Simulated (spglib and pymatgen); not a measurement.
Simulated powder pattern, Cu Kα1, λ = 1.54056 Å (kinematic, ideal powder, no thermal factors, no anomalous dispersion; the 14 strongest lines at most, above 1 %, up to 2θ = 90°):

```csv
2θ (°),I/Imax (%)
31.59,60
31.82,65
33.44,40
36.26,45
38.71,82
40.02,48
40.08,30
48.12,25
56.10,100
59.82,27
61.95,19
68.65,20
70.25,15
71.12,49
```

### Question
Which structure gives this pattern?
A) Zr5Al3C, P6₃/mcm (No. 193), a = b = 8.3385 Å, c = 5.6245 Å, α = β = 90.00°, γ = 120.00°
B) Ca3Al3N5, P-1 (No. 2), a = 5.6276 Å, b = 6.9222 Å, c = 8.2928 Å, α = 108.31°, β = 104.48°, γ = 95.82°
C) Cr2(CN2)3, R-3c, hexagonal axes (No. 167), a = b = 5.5286 Å, c = 28.1704 Å, α = β = 90.00°, γ = 120.00°
D) Al6C3N2, R-3m, hexagonal axes (No. 166), a = b = 3.2759 Å, c = 40.5221 Å, α = β = 90.00°, γ = 120.00°

### Answer
D, Al6C3N2, R-3m, hexagonal axes (No. 166), a = b = 3.2759 Å, c = 40.5221 Å, α = β = 90.00°, γ = 120.00°

Other candidates: Zr5Al3C, DFT-relaxed, Materials Project mp-972176; Cr2(CN2)3, DFT-relaxed, Materials Project mp-1190798; Ca3Al3N5, DFT-relaxed, Materials Project mp-1029921.

Coordinates from mp-5798 of the Materials Project (computed, not measured). (spglib and pymatgen; tolerance 0.01 Å.)
